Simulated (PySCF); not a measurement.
Gas-phase reaction: AlOH + 2 HF = AlF2OH + 2 H

Computed with PySCF (xtb for GFN2) and rigid-rotor harmonic-oscillator thermochemistry at 1 bar. † marks an energy on the PBE0/def2-TZVP geometry and frequencies; other levels use their own. MP2 freezes the core. Open shells (unrestricted): H (multiplicity 2); the rest are closed-shell singlets. GFN2 has no spin-polarisation term. AlF2OH: computed as isolated molecules; such fragments, hydroxides, amides, oligomers or adducts are transient or little studied in the gas. MP2 isn't extrapolated to the basis-set limit.

PBE0/def2-QZVP† gives ΔH°(298 K) = 18 kJ.

**Question.** What do M06-2X/def2-TZVP†, GFN2-xTB, MP2/def2-TZVPP† give?

**Answer.** M06-2X/def2-TZVP†: 10 kJ; GFN2-xTB: -52 kJ; MP2/def2-TZVPP†: -16 kJ. For scale, ΔH°(298 K) is 18 kJ at this level, 18 kJ at ωB97M-V/def2-TZVP†, and runs from -94 to 42 kJ over the 18 levels computed.
